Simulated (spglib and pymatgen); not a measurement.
Simulated powder pattern, Cu Kα1, λ = 1.54056 Å (kinematic, ideal powder, no thermal factors, no anomalous dispersion; the 14 strongest lines at most, above 1 %, up to 2θ = 90°):

```json
[
 {"2θ (°)": "29.25", "I/Imax (%)": "45"},
 {"2θ (°)": "31.16", "I/Imax (%)": "86"},
 {"2θ (°)": "31.93", "I/Imax (%)": "38"},
 {"2θ (°)": "33.78", "I/Imax (%)": "61"},
 {"2θ (°)": "36.37", "I/Imax (%)": "100"},
 {"2θ (°)": "41.84", "I/Imax (%)": "70"},
 {"2θ (°)": "53.44", "I/Imax (%)": "18"},
 {"2θ (°)": "53.58", "I/Imax (%)": "35"},
 {"2θ (°)": "54.82", "I/Imax (%)": "30"},
 {"2θ (°)": "60.66", "I/Imax (%)": "23"},
 {"2θ (°)": "64.69", "I/Imax (%)": "18"},
 {"2θ (°)": "69.77", "I/Imax (%)": "17"},
 {"2θ (°)": "72.83", "I/Imax (%)": "26"},
 {"2θ (°)": "80.06", "I/Imax (%)": "20"}
]
```

Task: Which structure gives this pattern?
A. DyZrSb, I4/mmm (No. 139), a = b = 4.2680 Å, c = 16.6186 Å, α = β = γ = 90.00°
B. ZrGeSb, P4/nmm, origin choice 1 (No. 129), a = b = 3.8216 Å, c = 8.7151 Å, α = β = γ = 90.00°
C. GdZrSb, I4/mmm (No. 139), a = b = 4.3146 Å, c = 16.8005 Å, α = β = γ = 90.00°
D. GdCuSb2, P4/nmm, origin choice 1 (No. 129), a = b = 4.3035 Å, c = 9.9984 Å, α = β = γ = 90.00°

Result: C, GdZrSb, I4/mmm (No. 139), a = b = 4.3146 Å, c = 16.8005 Å, α = β = γ = 90.00°

Other candidates: ZrGeSb, DFT-relaxed, Materials Project mp-9463; GdCuSb2, DFT-relaxed, Materials Project mp-20502; DyZrSb, DFT-relaxed, Materials Project mp-5068.

The structure is the DFT-relaxed one (GGA, GGA+U or r2SCAN) of Materials Project entry mp-1071459. (spglib and pymatgen; tolerance 0.01 Å.)
